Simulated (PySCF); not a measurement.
PySCF job for disilene cation (H4Si2), SMILES [SiH2]=[SiH2] (connectivity only; charge and spin as stated), charge +1, multiplicity 2, CAM-B3LYP/def2-TZVPD. Geometry: PBE0-D3(BJ)/def2-TZVP. The spin state was assumed, not searched.

```python
import numpy as np
from pyscf import gto, scf, dft, lo
from pyscf.data import radii
from pyscf.prop.polarizability import uks as pol

mol = gto.M(
    atom='''
    Si    0.00000000    0.00000000   -1.11736605
    Si    0.00000000   -0.00000000    1.11736605
    H     0.00000000   -1.27664535   -1.85344254
    H     0.00000000    1.27664534   -1.85344255
    H     0.00000000    1.27664535    1.85344254
    H     0.00000000   -1.27664534    1.85344255
    ''',
    basis='def2-TZVPD',
    charge=1,
    spin=1,
    max_memory=1600,
    verbose=4,
)
mf = dft.UKS(mol, xc='cam-b3lyp').density_fit(auxbasis='def2-universal-jkfit')
mf.grids.level = 3
mf.conv_tol = 1e-10
mf.max_cycle = 100
mf.kernel()
fine, coarse = mf.grids, dft.Grids(mol).set(level=1).build(with_non0tab=True)
for _ in range(3):  # follow internal instabilities
    mf.grids = coarse
    mo, _, stable, _ = mf.stability(return_status=True, nroots=4)
    mf.grids = fine
    if stable:
        break
    mf.kernel(mf.make_rdm1(mo, mf.mo_occ))
mf.analyze()

# [left out here: the lines that compute and print the populations, bond orders and multipoles]
```

Program output:

```
[...]
MO #120 energy= 6.21895655009155   | 6.2217205728717    occ= 0 | 0
MO #121 energy= 9.94052804929487   | 9.94488411041145   occ= 0 | 0
MO #122 energy= 10.5284696609611   | 10.5328054147976   occ= 0 | 0

To work with the spin densities directly, `use mulliken_meta_spin()` only printing them here.

 ** Mulliken spin pop alpha/beta on meta-lowdin orthogonal AOs **
 ** Mulliken Spin Density (per AO)  **
spin_pop of  0 Si 1s       -0.00000
spin_pop of  0 Si 2s        0.00000
spin_pop of  0 Si 3s        0.02125
spin_pop of  0 Si 4s       -0.00073
spin_pop of  0 Si 5s       -0.00002
spin_pop of  0 Si 6s       -0.00002
spin_pop of  0 Si 2px       0.00002
spin_pop of  0 Si 2py      -0.00000
spin_pop of  0 Si 2pz      -0.00000
spin_pop of  0 Si 3px       0.48728
spin_pop of  0 Si 3py       0.01029
spin_pop of  0 Si 3pz      -0.00414
spin_pop of  0 Si 4px       0.00076
spin_pop of  0 Si 4py       0.00010
spin_pop of  0 Si 4pz      -0.00050
spin_pop of  0 Si 5px       0.00008
spin_pop of  0 Si 5py      -0.00002
spin_pop of  0 Si 5pz      -0.00000
spin_pop of  0 Si 6px       0.00001
spin_pop of  0 Si 6py      -0.00000
spin_pop of  0 Si 6pz      -0.00000
spin_pop of  0 Si 3dxy      0.00000
spin_pop of  0 Si 3dyz     -0.00011
spin_pop of  0 Si 3dz^2    -0.00115
spin_pop of  0 Si 3dxz      0.01036
spin_pop of  0 Si 3dx2-y2   -0.00024
spin_pop of  0 Si 4dxy      0.00000
spin_pop of  0 Si 4dyz      0.00000
spin_pop of  0 Si 4dz^2    -0.00002
spin_pop of  0 Si 4dxz      0.00001
spin_pop of  0 Si 4dx2-y2   -0.00014
spin_pop of  0 Si 5dxy      0.00000
spin_pop of  0 Si 5dyz      0.00000
spin_pop of  0 Si 5dz^2    -0.00001
spin_pop of  0 Si 5dxz      0.00029
spin_pop of  0 Si 5dx2-y2   -0.00001
spin_pop of  0 Si 4f-3     -0.00007
spin_pop of  0 Si 4f-2      0.00000
spin_pop of  0 Si 4f-1     -0.00002
spin_pop of  0 Si 4f+0     -0.00026
spin_pop of  0 Si 4f+1      0.00053
spin_pop of  0 Si 4f+2      0.00024
spin_pop of  0 Si 4f+3      0.00001
spin_pop of  1 Si 1s       -0.00000
spin_pop of  1 Si 2s        0.00000
spin_pop of  1 Si 3s        0.02125
spin_pop of  1 Si 4s       -0.00073
spin_pop of  1 Si 5s       -0.00002
spin_pop of  1 Si 6s       -0.00002
spin_pop of  1 Si 2px       0.00002
spin_pop of  1 Si 2py      -0.00000
spin_pop of  1 Si 2pz      -0.00000
spin_pop of  1 Si 3px       0.48728
spin_pop of  1 Si 3py       0.01029
spin_pop of  1 Si 3pz      -0.00414
spin_pop of  1 Si 4px       0.00076
spin_pop of  1 Si 4py       0.00010
spin_pop of  1 Si 4pz      -0.00050
spin_pop of  1 Si 5px       0.00008
spin_pop of  1 Si 5py      -0.00002
spin_pop of  1 Si 5pz      -0.00000
spin_pop of  1 Si 6px       0.00001
spin_pop of  1 Si 6py      -0.00000
spin_pop of  1 Si 6pz      -0.00000
spin_pop of  1 Si 3dxy      0.00000
spin_pop of  1 Si 3dyz     -0.00011
spin_pop of  1 Si 3dz^2    -0.00115
spin_pop of  1 Si 3dxz      0.01036
spin_pop of  1 Si 3dx2-y2   -0.00024
spin_pop of  1 Si 4dxy      0.00000
spin_pop of  1 Si 4dyz      0.00000
spin_pop of  1 Si 4dz^2    -0.00002
spin_pop of  1 Si 4dxz      0.00001
spin_pop of  1 Si 4dx2-y2   -0.00014
spin_pop of  1 Si 5dxy      0.00000
spin_pop of  1 Si 5dyz      0.00000
spin_pop of  1 Si 5dz^2    -0.00001
spin_pop of  1 Si 5dxz      0.00029
spin_pop of  1 Si 5dx2-y2   -0.00001
spin_pop of  1 Si 4f-3     -0.00007
spin_pop of  1 Si 4f-2      0.00000
spin_pop of  1 Si 4f-1     -0.00002
spin_pop of  1 Si 4f+0     -0.00026
spin_pop of  1 Si 4f+1      0.00053
spin_pop of  1 Si 4f+2      0.00024
spin_pop of  1 Si 4f+3      0.00001
spin_pop of  2 H 1s       -0.01224
spin_pop of  2 H 2s       -0.00003
spin_pop of  2 H 3s        0.00004
spin_pop of  2 H 2px       0.00008
spin_pop of  2 H 2py      -0.00006
spin_pop of  2 H 2pz       0.00006
spin_pop of  2 H 3px       0.00024
spin_pop of  2 H 3py       0.00002
spin_pop of  2 H 3pz      -0.00002
spin_pop of  3 H 1s       -0.01224
spin_pop of  3 H 2s       -0.00003
spin_pop of  3 H 3s        0.00004
spin_pop of  3 H 2px       0.00008
spin_pop of  3 H 2py      -0.00006
spin_pop of  3 H 2pz       0.00006
spin_pop of  3 H 3px       0.00024
spin_pop of  3 H 3py       0.00002
spin_pop of  3 H 3pz      -0.00002
spin_pop of  4 H 1s       -0.01224
spin_pop of  4 H 2s       -0.00003
spin_pop of  4 H 3s        0.00004
spin_pop of  4 H 2px       0.00008
spin_pop of  4 H 2py      -0.00006
spin_pop of  4 H 2pz       0.00006
spin_pop of  4 H 3px       0.00024
spin_pop of  4 H 3py       0.00002
spin_pop of  4 H 3pz      -0.00002
spin_pop of  5 H 1s       -0.01224
spin_pop of  5 H 2s       -0.00003
spin_pop of  5 H 3s        0.00004
spin_pop of  5 H 2px       0.00008
spin_pop of  5 H 2py      -0.00006
spin_pop of  5 H 2pz       0.00006
spin_pop of  5 H 3px       0.00024
spin_pop of  5 H 3py       0.00002
spin_pop of  5 H 3pz      -0.00002
 ** Mulliken Spin Density (per atom)  **
spin density of  0 Si =      0.52380
spin density of  1 Si =      0.52380
spin density of  2 H =     -0.01190
spin density of  3 H =     -0.01190
spin density of  4 H =     -0.01190
spin density of  5 H =     -0.01190
 ** Mulliken pop alpha/beta on meta-lowdin orthogonal AOs **
 ** Mulliken pop       alpha | beta **
pop of  0 Si 1s        0.99999 | 0.99999
pop of  0 Si 2s        0.99982 | 0.99981
pop of  0 Si 3s        0.59244 | 0.57118
pop of  0 Si 4s        0.00291 | 0.00365
pop of  0 Si 5s        0.00011 | 0.00013
pop of  0 Si 6s        0.00009 | 0.00011
pop of  0 Si 2px       0.99991 | 0.99988
pop of  0 Si 2py       0.99993 | 0.99993
pop of  0 Si 2pz       0.99992 | 0.99992
pop of  0 Si 3px       0.48733 | 0.00005
pop of  0 Si 3py       0.46118 | 0.45089
pop of  0 Si 3pz       0.43428 | 0.43842
pop of  0 Si 4px       0.00078 | 0.00002
pop of  0 Si 4py       0.00728 | 0.00718
pop of  0 Si 4pz       0.00666 | 0.00716
pop of  0 Si 5px       0.00011 | 0.00003
pop of  0 Si 5py       0.00011 | 0.00012
pop of  0 Si 5pz       0.00008 | 0.00008
pop of  0 Si 6px       0.00001 | 0.00000
pop of  0 Si 6py       0.00003 | 0.00003
pop of  0 Si 6pz       0.00002 | 0.00002
pop of  0 Si 3dxy      0.00000 | 0.00000
pop of  0 Si 3dyz      0.00251 | 0.00261
pop of  0 Si 3dz^2     0.00503 | 0.00618
pop of  0 Si 3dxz      0.01036 | 0.00000
pop of  0 Si 3dx2-y2    0.00272 | 0.00296
pop of  0 Si 4dxy      0.00000 | 0.00000
pop of  0 Si 4dyz      0.00307 | 0.00307
pop of  0 Si 4dz^2     0.00017 | 0.00018
pop of  0 Si 4dxz      0.00001 | 0.00000
pop of  0 Si 4dx2-y2    0.00040 | 0.00054
pop of  0 Si 5dxy      0.00000 | 0.00000
pop of  0 Si 5dyz      0.00015 | 0.00014
pop of  0 Si 5dz^2     0.00017 | 0.00018
pop of  0 Si 5dxz      0.00030 | 0.00000
pop of  0 Si 5dx2-y2    0.00001 | 0.00002
pop of  0 Si 4f-3      0.00003 | 0.00010
pop of  0 Si 4f-2      0.00000 | 0.00000
pop of  0 Si 4f-1      0.00017 | 0.00019
pop of  0 Si 4f+0      0.00075 | 0.00101
pop of  0 Si 4f+1      0.00053 | 0.00000
pop of  0 Si 4f+2      0.00044 | 0.00019
pop of  0 Si 4f+3      0.00001 | 0.00000
pop of  1 Si 1s        0.99999 | 0.99999
pop of  1 Si 2s        0.99982 | 0.99981
pop of  1 Si 3s        0.59244 | 0.57118
pop of  1 Si 4s        0.00291 | 0.00365
pop of  1 Si 5s        0.00011 | 0.00013
pop of  1 Si 6s        0.00009 | 0.00011
pop of  1 Si 2px       0.99991 | 0.99988
pop of  1 Si 2py       0.99993 | 0.99993
pop of  1 Si 2pz       0.99992 | 0.99992
pop of  1 Si 3px       0.48733 | 0.00005
pop of  1 Si 3py       0.46118 | 0.45089
pop of  1 Si 3pz       0.43428 | 0.43842
pop of  1 Si 4px       0.00078 | 0.00002
pop of  1 Si 4py       0.00728 | 0.00718
pop of  1 Si 4pz       0.00666 | 0.00716
pop of  1 Si 5px       0.00011 | 0.00003
pop of  1 Si 5py       0.00011 | 0.00012
pop of  1 Si 5pz       0.00008 | 0.00008
pop of  1 Si 6px       0.00001 | 0.00000
pop of  1 Si 6py       0.00003 | 0.00003
pop of  1 Si 6pz       0.00002 | 0.00002
pop of  1 Si 3dxy      0.00000 | 0.00000
pop of  1 Si 3dyz      0.00251 | 0.00261
pop of  1 Si 3dz^2     0.00503 | 0.00618
pop of  1 Si 3dxz      0.01036 | 0.00000
pop of  1 Si 3dx2-y2    0.00272 | 0.00296
pop of  1 Si 4dxy      0.00000 | 0.00000
pop of  1 Si 4dyz      0.00307 | 0.00307
pop of  1 Si 4dz^2     0.00017 | 0.00018
pop of  1 Si 4dxz      0.00001 | 0.00000
pop of  1 Si 4dx2-y2    0.00040 | 0.00054
pop of  1 Si 5dxy      0.00000 | 0.00000
pop of  1 Si 5dyz      0.00015 | 0.00014
pop of  1 Si 5dz^2     0.00017 | 0.00018
pop of  1 Si 5dxz      0.00030 | 0.00000
pop of  1 Si 5dx2-y2    0.00001 | 0.00002
pop of  1 Si 4f-3      0.00003 | 0.00010
pop of  1 Si 4f-2      0.00000 | 0.00000
pop of  1 Si 4f-1      0.00017 | 0.00019
pop of  1 Si 4f+0      0.00075 | 0.00101
pop of  1 Si 4f+1      0.00053 | 0.00000
pop of  1 Si 4f+2      0.00044 | 0.00019
pop of  1 Si 4f+3      0.00001 | 0.00000
pop of  2 H 1s        0.48191 | 0.49415
pop of  2 H 2s        0.00326 | 0.00329
pop of  2 H 3s        0.00017 | 0.00013
pop of  2 H 2px       0.00008 | 0.00000
pop of  2 H 2py       0.00199 | 0.00205
pop of  2 H 2pz       0.00132 | 0.00126
pop of  2 H 3px       0.00025 | 0.00000
pop of  2 H 3py       0.00043 | 0.00041
pop of  2 H 3pz       0.00069 | 0.00071
pop of  3 H 1s        0.48191 | 0.49415
pop of  3 H 2s        0.00326 | 0.00329
pop of  3 H 3s        0.00017 | 0.00013
pop of  3 H 2px       0.00008 | 0.00000
pop of  3 H 2py       0.00199 | 0.00205
pop of  3 H 2pz       0.00132 | 0.00126
pop of  3 H 3px       0.00025 | 0.00000
pop of  3 H 3py       0.00043 | 0.00041
pop of  3 H 3pz       0.00069 | 0.00071
pop of  4 H 1s        0.48191 | 0.49415
pop of  4 H 2s        0.00326 | 0.00329
pop of  4 H 3s        0.00017 | 0.00013
pop of  4 H 2px       0.00008 | 0.00000
pop of  4 H 2py       0.00199 | 0.00205
pop of  4 H 2pz       0.00132 | 0.00126
pop of  4 H 3px       0.00025 | 0.00000
pop of  4 H 3py       0.00043 | 0.00041
pop of  4 H 3pz       0.00069 | 0.00071
pop of  5 H 1s        0.48191 | 0.49415
pop of  5 H 2s        0.00326 | 0.00329
pop of  5 H 3s        0.00017 | 0.00013
pop of  5 H 2px       0.00008 | 0.00000
pop of  5 H 2py       0.00199 | 0.00205
pop of  5 H 2pz       0.00132 | 0.00126
pop of  5 H 3px       0.00025 | 0.00000
pop of  5 H 3py       0.00043 | 0.00041
pop of  5 H 3pz       0.00069 | 0.00071
In total            16.00000 | 15.00000
 [note: PySCF takes these on meta-Lowdin orbitals]
 ** Mulliken atomic charges   ( Nelec_alpha | Nelec_beta ) **
charge of  0Si =      0.48419  (     7.01981      6.49600 )
charge of  1Si =      0.48419  (     7.01981      6.49600 )
charge of  2H =      0.00791  (     0.49010      0.50200 )
charge of  3H =      0.00791  (     0.49010      0.50200 )
charge of  4H =      0.00791  (     0.49010      0.50200 )
charge of  5H =      0.00791  (     0.49010      0.50200 )

WARN: System has nonzero charge 1; the dipole moment is origin-dependent.
Location of origin: [0. 0. 0.]

Dipole moment(X, Y, Z, Debye): -0.00000,  0.00000,  0.00000
Mulliken charges [0.3688 0.3688 0.0656 0.0656 0.0656 0.0656] spin [ 0.5054  0.5054 -0.0027 -0.0027 -0.0027 -0.0027]
lowdin charges [ 0.6828  0.6828 -0.0914 -0.0914 -0.0914 -0.0914] spin [0.4514 0.4514 0.0243 0.0243 0.0243 0.0243]
meta_lowdin charges [0.4842 0.4842 0.0079 0.0079 0.0079 0.0079] spin [ 0.5238  0.5238 -0.0119 -0.0119 -0.0119 -0.0119]
bond order Si1-Si2: Mayer 1.302, Wiberg (Lowdin) 1.509
bond order Si1-H3: Mayer 0.927, Wiberg (Lowdin) 1.003
bond order Si2-H3: Mayer 0.021, Wiberg (Lowdin) 0.179
bond order Si1-H4: Mayer 0.927, Wiberg (Lowdin) 1.003
bond order Si2-H4: Mayer 0.021, Wiberg (Lowdin) 0.179
bond order H3-H4: Mayer 0.015, Wiberg (Lowdin) 0.126
bond order Si1-H5: Mayer 0.021, Wiberg (Lowdin) 0.179
bond order Si2-H5: Mayer 0.927, Wiberg (Lowdin) 1.003
bond order Si1-H6: Mayer 0.021, Wiberg (Lowdin) 0.179
bond order Si2-H6: Mayer 0.927, Wiberg (Lowdin) 1.003
bond order H5-H6: Mayer 0.015, Wiberg (Lowdin) 0.126
dipole / D [-0.  0. -0.] traceless quadrupole (Buckingham) / D A [[-4.5339 -0.      0.    ]
 [-0.     -4.5112 -0.    ]
 [ 0.     -0.      9.0451]]
ESP charges [0.3712 0.3712 0.0644 0.0644 0.0644 0.0644]
Isotropic polarizability 56.2724072945
Polarizability anisotropy 39.4720554414
```

The calculation finished and met its thresholds.
